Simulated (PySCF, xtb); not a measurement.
C₂H₅BFNO, SMILES O1B([C@H](C1)F)N.

GFN2-xTB (xtb) at its own geometry gives an orbital gap of 6.26 eV and a dipole moment of 2.45 D.

Coordinates come from a B3LYP-D3(BJ)/def2-SVP optimisation. The structure was generated by enumeration; whether it is a known compound was not checked. The values are those of a single conformer.

What does PySCF with M06-2X/def2-TZVP give? (The exact figures need the calculation; the answer reports its results.)

gap 10.69 eV (levels -9.35 and 1.34 eV), dipole 1.63 D.
